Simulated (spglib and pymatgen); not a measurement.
Data:

```
CELL_PARAMETERS angstrom
      7.07944    -2.83933     0.00000
      7.07944     2.83933     0.00000
     -4.86322     0.00000    10.77009
ATOMIC_POSITIONS crystal
  La 0.23810 0.23810 0.26140
  La 0.76190 0.76190 0.73860
  La 0.05150 0.05150 0.74790
  La 0.94850 0.94850 0.25210
  Mn 0.25110 0.74890 0.00000
  Mn 0.74890 0.25110 0.00000
  Mn 0.26760 0.26760 0.00100
  Mn 0.73240 0.73240 0.99900
  Mn 0.50000 0.50000 0.50000
  Si 0.16520 0.16520 0.55050
  Si 0.83480 0.83480 0.44950
  Si 0.41290 0.41290 0.73650
  Si 0.58710 0.58710 0.26350
  O  0.32850 0.81990 0.18160
  O  0.67150 0.18010 0.81840
  O  0.18010 0.67150 0.81840
  O  0.81990 0.32850 0.18160
  O  0.54130 0.03890 0.12450
  O  0.45870 0.96110 0.87550
  O  0.96110 0.45870 0.87550
  O  0.03890 0.54130 0.12450
  O  0.64760 0.10780 0.39980
  O  0.35240 0.89220 0.60020
  O  0.89220 0.35240 0.60020
  O  0.10780 0.64760 0.39980
  O  0.08790 0.08790 0.98710
  O  0.91210 0.91210 0.01290
  O  0.41550 0.41550 0.01220
  O  0.58450 0.58450 0.98780
  O  0.49670 0.49670 0.67810
  O  0.50330 0.50330 0.32190
  O  0.29200 0.29200 0.63420
  O  0.70800 0.70800 0.36580
  O  0.13510 0.13510 0.40300
  O  0.86490 0.86490 0.59700
```

Reduce this cell to its standard setting and name the space group.

Monoclinic, point group 2/m, Pearson symbol mS70; the primitive cell holds 35 atoms. Sites, in one of the equivalent choices of origin:

Space group C2/m (No. 12); a = 14.159 Å, b = 5.679 Å, c = 11.817 Å, α = γ = 90.00°, β = 114.30°

| atom | site | symmetry | x | y | z |
|---|---|---|---|---|---|
| La | 4i | m | 0.2381 | 0.0000 | 0.2614 |
| La | 4i | m | 0.0515 | 0.0000 | 0.7479 |
| Mn | 4g | 2 | 0.0000 | 0.2511 | 0.0000 |
| Mn | 4i | m | 0.2676 | 0.0000 | 0.0010 |
| Mn | 2d | 2/m | 0.0000 | 0.5000 | 0.5000 |
| Si | 4i | m | 0.1652 | 0.0000 | 0.5505 |
| Si | 4i | m | 0.0871 | 0.5000 | 0.2635 |
| O | 8j | 1 | 0.0742 | 0.2543 | 0.1816 |
| O | 8j | 1 | 0.2901 | 0.2512 | 0.1245 |
| O | 8j | 1 | 0.1223 | 0.2301 | 0.6002 |
| O | 4i | m | 0.4121 | 0.5000 | 0.0129 |
| O | 4i | m | 0.4155 | 0.0000 | 0.0122 |
| O | 4i | m | 0.0033 | 0.5000 | 0.3219 |
| O | 4i | m | 0.2920 | 0.0000 | 0.6342 |
| O | 4i | m | 0.1351 | 0.0000 | 0.4030 |

Coordinates from mp-541464 of the Materials Project (computed, not measured). Worked out with spglib and pymatgen to 0.01 Å.
